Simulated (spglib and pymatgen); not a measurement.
An unreduced description of a crystal follows.

```yaml
crystal:
  lattice:
    - [-4.90540, 4.12167, -1.21938]
    - [4.52069, -2.30630, 9.44548]
    - [10.19433, -0.06115, 0.95591]
  atoms:
    - { symbol: B, position: [0.97185, 0.42381, 0.61207] }
    - { symbol: B, position: [0.14325, 0.68781, 0.18767] }
    - { symbol: B, position: [0.45735, 0.25701, 0.58367] }
    - { symbol: B, position: [0.65775, 0.85461, 0.21607] }
    - { symbol: B, position: [0.06125, 0.32041, 0.93967] }
    - { symbol: B, position: [0.05385, 0.79121, 0.86007] }
    - { symbol: Ca, position: [0.42525, 0.67951, 0.88847] }
    - { symbol: Ca, position: [0.68985, 0.43211, 0.91127] }
    - { symbol: H, position: [0.10555, 0.12051, 0.15277] }
    - { symbol: H, position: [0.08475, 0.47661, 0.35707] }
    - { symbol: H, position: [0.93785, 0.15621, 0.33067] }
    - { symbol: H, position: [0.75045, 0.02621, 0.84947] }
    - { symbol: H, position: [0.17725, 0.95541, 0.46907] }
    - { symbol: H, position: [0.95775, 0.27641, 0.52667] }
    - { symbol: H, position: [0.74675, 0.70641, 0.58227] }
    - { symbol: H, position: [0.03035, 0.63501, 0.44267] }
    - { symbol: H, position: [0.38855, 0.15961, 0.06557] }
    - { symbol: H, position: [0.36465, 0.08541, 0.95027] }
    - { symbol: H, position: [0.00955, 0.99111, 0.64697] }
    - { symbol: H, position: [0.15735, 0.83521, 0.27307] }
    - { symbol: H, position: [0.36835, 0.40521, 0.21747] }
    - { symbol: H, position: [0.72655, 0.95201, 0.73417] }
    - { symbol: O, position: [0.10035, 0.16551, 0.47867] }
    - { symbol: O, position: [0.52495, 0.79151, 0.30377] }
    - { symbol: O, position: [0.44125, 0.83351, 0.01377] }
    - { symbol: O, position: [0.22565, 0.43481, 0.06977] }
    - { symbol: O, position: [0.01475, 0.94611, 0.32107] }
    - { symbol: O, position: [0.01875, 0.72651, 0.23337] }
    - { symbol: O, position: [0.06225, 0.51831, 0.23747] }
    - { symbol: O, position: [0.67385, 0.27811, 0.78597] }
    - { symbol: O, position: [0.19445, 0.40341, 0.83787] }
    - { symbol: O, position: [0.59015, 0.32011, 0.49597] }
    - { symbol: O, position: [0.52985, 0.16301, 0.05277] }
    - { symbol: O, position: [0.98315, 0.93491, 0.74747] }
    - { symbol: O, position: [0.05285, 0.59331, 0.56227] }
    - { symbol: O, position: [0.09635, 0.38511, 0.56637] }
    - { symbol: O, position: [0.13195, 0.17671, 0.05227] }
    - { symbol: O, position: [0.88945, 0.67681, 0.72997] }
    - { symbol: O, position: [0.92065, 0.70821, 0.96187] }
    - { symbol: O, position: [0.58525, 0.94861, 0.74697] }
```

Task: Reduce this cell to its standard setting and name the space group.

Result: Triclinic, point group -1, Pearson symbol aP40; the primitive cell holds 40 atoms. Sites, in one of the equivalent choices of origin:

Space group P-1 (No. 2); a = 6.5221 Å, b = 6.6731 Å, c = 8.4328 Å, α = 86.77°, β = 89.31°, γ = 78.22°

| atom | site | symmetry | x | y | z |
|---|---|---|---|---|---|
| Ca | 2i | 1 | 0.7554 | 0.0114 | 0.3763 |
| B | 2i | 1 | 0.4852 | 0.6838 | 0.2012 |
| B | 2i | 1 | 0.1659 | 0.7122 | 0.3680 |
| B | 2i | 1 | 0.3007 | 0.0398 | 0.2646 |
| H | 2i | 1 | 0.6509 | 0.4308 | 0.1004 |
| H | 2i | 1 | 0.1492 | 0.5428 | 0.5792 |
| H | 2i | 1 | 0.3562 | 0.3176 | 0.3494 |
| H | 2i | 1 | 0.2696 | 0.2529 | 0.0647 |
| H | 2i | 1 | 0.0528 | 0.3732 | 0.7794 |
| H | 2i | 1 | 0.7729 | 0.0504 | 0.0296 |
| H | 2i | 1 | 0.9385 | 0.1657 | 0.1038 |
| O | 2i | 1 | 0.3278 | 0.5961 | 0.2643 |
| O | 2i | 1 | 0.6457 | 0.5788 | 0.1097 |
| O | 2i | 1 | 0.5079 | 0.1139 | 0.7777 |
| O | 2i | 1 | 0.2046 | 0.6624 | 0.5375 |
| O | 2i | 1 | 0.1487 | 0.9380 | 0.3476 |
| O | 2i | 1 | 0.3808 | 0.1699 | 0.3790 |
| O | 2i | 1 | 0.7878 | 0.1529 | 0.1072 |
| O | 2i | 1 | 0.1989 | 0.1524 | 0.1209 |
| O | 2i | 1 | 0.0430 | 0.3335 | 0.6707 |

The structure is the DFT-relaxed one (GGA, GGA+U or r2SCAN) of Materials Project entry mp-720430. Analysis: spglib and pymatgen, 0.01 Å.
